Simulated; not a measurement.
A set of cells, compared by their Bader charge of H.

Cell A: a slab of composition Ti20HN20, 41 atoms, square cell of 6.00 Å (36.0 Å²), symmetry P4mm within 0.02 Å, 10.4 Å thick under 16 Å of vacuum, in-plane vectors held at the given values, so it may be strained; planes from bottom to top: Ti4N4 × 5 | H, its two faces unlike (dipole correction applied); a model cell; partly filled levels (a metallic host or states in the gap) with PBE; spin state with PBE: no moments, k-point mesh 4×4×1.
```
CELL_PARAMETERS angstrom
      5.99627     0.00000     0.00000
      0.00000     5.99627     0.00000
      0.00000     0.00000    26.14170
ATOMIC_POSITIONS crystal
  Ti 0.00000 0.00000 0.30998
  N  0.24977 0.24977 0.30339
  Ti 0.00000 0.50000 0.31030
  N  0.24977 0.75023 0.30339
  Ti 0.50000 0.00000 0.31030
  N  0.75023 0.24977 0.30339
  Ti 0.50000 0.50000 0.31025
  N  0.75023 0.75023 0.30339
  Ti 0.25137 0.25137 0.38705
  N  0.50000 0.50000 0.38676
  Ti 0.25137 0.74863 0.38705
  N  0.50000 0.00000 0.38682
  Ti 0.74863 0.25137 0.38705
  N  0.00000 0.50000 0.38682
  Ti 0.74863 0.74863 0.38705
  N  0.00000 0.00000 0.38580
  Ti 0.00000 0.00000 0.46714
  N  0.25019 0.25019 0.46800
  Ti 0.00000 0.50000 0.46769
  N  0.25019 0.74981 0.46800
  Ti 0.50000 0.00000 0.46769
  N  0.74981 0.25019 0.46800
  Ti 0.50000 0.50000 0.46736
  N  0.74981 0.74981 0.46800
  Ti 0.24426 0.24426 0.54910
  N  0.50000 0.50000 0.54967
  Ti 0.24426 0.75574 0.54910
  N  0.50000 0.00000 0.54942
  Ti 0.75574 0.24426 0.54910
  N  0.00000 0.50000 0.54942
  Ti 0.75574 0.75574 0.54910
  N  0.00000 0.00000 0.54893
  Ti 0.00000 0.00000 0.63426
  N  0.25224 0.25224 0.63117
  Ti 0.00000 0.50000 0.62634
  N  0.25224 0.74776 0.63117
  Ti 0.50000 0.00000 0.62634
  N  0.74776 0.25224 0.63117
  Ti 0.50000 0.50000 0.62520
  N  0.74776 0.74776 0.63117
  H  0.00000 0.00000 0.70131
```

Cell B: a slab of composition Ti20HN20, 41 atoms, square cell of 6.00 Å (36.0 Å²), symmetry P4mm within 0.02 Å, 10.0 Å thick under 15 Å of vacuum, in-plane vectors held at the given values, so it may be strained; planes from bottom to top: Ti4N4 × 5 | H, its two faces unlike (dipole correction applied); a model cell; spin state with PBE: no moments, k-point mesh 4×4×1.
```
CELL_PARAMETERS angstrom
      5.99627     0.00000     0.00000
      0.00000     5.99627     0.00000
      0.00000     0.00000    25.50000
ATOMIC_POSITIONS crystal
  Ti 0.99904 0.99904 0.31743
  N  0.25000 0.25000 0.31141
  Ti 0.99904 0.50096 0.31743
  N  0.25000 0.75000 0.31062
  Ti 0.50096 0.99904 0.31743
  N  0.75000 0.25000 0.31062
  Ti 0.50096 0.50096 0.31743
  N  0.75000 0.75000 0.31002
  Ti 0.25000 0.25000 0.39709
  N  0.49993 0.49993 0.39596
  Ti 0.25000 0.75000 0.39584
  N  0.49993 0.00007 0.39596
  Ti 0.75000 0.25000 0.39584
  N  0.00007 0.49993 0.39596
  Ti 0.75000 0.75000 0.39579
  N  0.00007 0.00007 0.39596
  Ti 0.99917 0.99917 0.47956
  N  0.25000 0.25000 0.47962
  Ti 0.99917 0.50083 0.47956
  N  0.25000 0.75000 0.47910
  Ti 0.50083 0.99917 0.47956
  N  0.75000 0.25000 0.47910
  Ti 0.50083 0.50083 0.47956
  N  0.75000 0.75000 0.47914
  Ti 0.25000 0.25000 0.55895
  N  0.49948 0.49948 0.56223
  Ti 0.25000 0.75000 0.56280
  N  0.49948 0.00052 0.56223
  Ti 0.75000 0.25000 0.56280
  N  0.00052 0.49948 0.56223
  Ti 0.75000 0.75000 0.56224
  N  0.00052 0.00052 0.56223
  Ti 0.99401 0.99401 0.64087
  N  0.25000 0.25000 0.66221
  Ti 0.99401 0.50599 0.64087
  N  0.25000 0.75000 0.64855
  Ti 0.50599 0.99401 0.64087
  N  0.75000 0.25000 0.64855
  Ti 0.50599 0.50599 0.64087
  N  0.75000 0.75000 0.64898
  H  0.25000 0.25000 0.70285
```

All numbers come from an electronic-structure code, plane waves with PAW, the program's default PAW set, cutoff 420 eV. The structures are at rest with PBE, within the held lattices. Neutral cells; Fermi-Dirac smearing of at most 0.05 eV in the solids, energies taken to zero width. Larger cells are relaxed from a start prepared with the learned potential CHGNet, on a coarser mesh till forces fall under 0.03 eV/Å, which some starts already meet. No structure search was made; lower ones may exist. Values are for these cell sizes. A dispersion term ran beside these levels; it doesn't touch the electrons. Electrons of density maxima off the nuclei are shared among the atoms. Mean over the atoms, with the range where they differ; positive means electrons lost.

Problem. What does PBE give for the Bader charge of H of each cell (e)?

Solution. 
```tsv
system	PBE
A	-0.48
B	0.32
```

With PBE the value of B exceeds that of A by 0.8 e.
